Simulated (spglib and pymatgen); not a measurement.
The cell below is in an arbitrary setting: basis, origin, orientation and order of atoms are not standard.

```
CELL_PARAMETERS angstrom
      0.00000     4.63934     0.00000
      4.63934     4.63934     4.63934
      4.63934     4.63934     0.00000
ATOMIC_POSITIONS crystal
  Gd 0.87441 0.06421 0.43301
  In 0.37441 0.56421 0.93301
  In 0.87441 0.06421 0.93301
  In 0.37441 0.56421 0.43301
```

Determine the space group and list the independent atoms.

Cubic, point group m-3m, Pearson symbol cP4, Cu3Au type structure; the primitive cell holds 4 atoms. Sites, in one of the equivalent choices of origin:

Space group Pm-3m (No. 221); a = b = c = 4.639 Å, α = β = γ = 90.00°

```json
[
 {"atom": "Gd", "site": "1a", "symmetry": "m-3m", "x": "0.0000", "y": "0.0000", "z": "0.0000"},
 {"atom": "In", "site": "3c", "symmetry": "4/mm.m", "x": "0.0000", "y": "0.5000", "z": "0.5000"}
]
```

Structure: Materials Project mp-20258, relaxed with DFT. By spglib and pymatgen, symprec 0.01 Å.
